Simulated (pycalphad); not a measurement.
All values are pycalphad results on the COST 507 light-alloy database (1999) (1 atm), not direct measurements. The database dates from 1999; later assessments differ in places, in temperatures and in the compounds included. Phase fractions are per mole of atoms.

### Question
Give the equilibrium state of Mn-2.501Ti (wt.%) at 1050 K.

### Answer
CBCC_A12, fraction 0.887, with 2.6 Ti wt.%; CUB_A13, fraction 0.113, with 1.4 Ti wt.%.

CBCC_A12 is α-Mn; CUB_A13 is β-Mn.
